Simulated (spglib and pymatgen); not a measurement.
Tl2Ru2O7 structure problem

```
Tl2Ru2O7
1.0
    0.00000     5.12087     5.12087
    5.12087     0.00000     5.12087
    5.12087     5.12087     0.00000
Tl Ru O
4 4 14
Direct
  0.62500   0.62500   0.12500
  0.62500   0.12500   0.62500
  0.62500   0.62500   0.62500
  0.12500   0.62500   0.62500
  0.12500   0.12500   0.62500
  0.12500   0.62500   0.12500
  0.12500   0.12500   0.12500
  0.62500   0.12500   0.12500
  0.75000   0.75000   0.75000
  0.50000   0.50000   0.50000
  0.05042   0.44958   0.05042
  0.80042   0.19958   0.19958
  0.44958   0.05042   0.44958
  0.19958   0.80042   0.80042
  0.05042   0.05042   0.44958
  0.19958   0.80042   0.19958
  0.44958   0.44958   0.05042
  0.80042   0.19958   0.80042
  0.44958   0.05042   0.05042
  0.19958   0.19958   0.80042
  0.05042   0.44958   0.44958
  0.80042   0.80042   0.19958
```

Problem. Compute the reciprocal basis b1, b2, b3 (a_i·b_j = 2π δ_ij).

Solution. rows in 1/Å:
```
-0.6135   0.6135   0.6135
 0.6135  -0.6135   0.6135
 0.6135   0.6135  -0.6135
```

Zone volume 0.9236 Å⁻³.

Problem. Reduce the Γ-centred 8×8×8 Monkhorst–Pack mesh by symmetry and time reversal: how many points are left?

Solution. 29 of 512.

Problem. Give a standard band path and its points in this reciprocal basis.

Solution. This is not unique; one that fits is the path of Hinuma et al. (seekpath, lattice type cF2): Γ–X, X–U, K–Γ, Γ–L, L–W, W–X.

```
point      k1      k2      k3
-----  ------  ------  ------
Γ      0.0000  0.0000  0.0000
X      0.5000  0.0000  0.5000
U      0.6250  0.2500  0.6250
K      0.3750  0.3750  0.7500
L      0.5000  0.5000  0.5000
W      0.5000  0.2500  0.7500
```

The structure is the DFT-relaxed one (GGA, GGA+U or r2SCAN) of Materials Project entry mp-22094. By spglib and pymatgen, symprec 0.01 Å.
